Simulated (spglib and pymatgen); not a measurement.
```
CELL_PARAMETERS angstrom
      7.26016     0.00000     0.00000
      0.00000     4.32274     0.00000
      0.00000     0.00000     7.78911
ATOMIC_POSITIONS crystal
  Li 0.65203 0.25000 0.43046
  Li 0.34797 0.75000 0.56954
  Li 0.84797 0.75000 0.93046
  Li 0.15203 0.25000 0.06954
  Eu 0.51078 0.25000 0.79910
  Eu 0.48922 0.75000 0.20090
  Eu 0.98922 0.75000 0.29910
  Eu 0.01078 0.25000 0.70090
  P  0.77528 0.25000 0.09690
  P  0.22472 0.75000 0.90310
  P  0.72472 0.75000 0.59690
  P  0.27528 0.25000 0.40310
```

Task: Reduce this cell to its standard setting and name the space group.

Result: Orthorhombic, point group mmm, Pearson symbol oP12; the primitive cell holds 12 atoms. Sites, in one of the equivalent choices of origin:

Space group Pnma (No. 62); a = 7.260 Å, b = 4.323 Å, c = 7.789 Å, α = β = γ = 90.00°

```csv
atom,site,symmetry,x,y,z
Li,4c,.m.,0.1520,0.2500,0.0695
Eu,4c,.m.,0.0108,0.2500,0.7009
P,4c,.m.,0.2753,0.2500,0.4031
```

Coordinates from mp-1211143 of the Materials Project (computed, not measured). By spglib and pymatgen, symprec 0.01 Å.
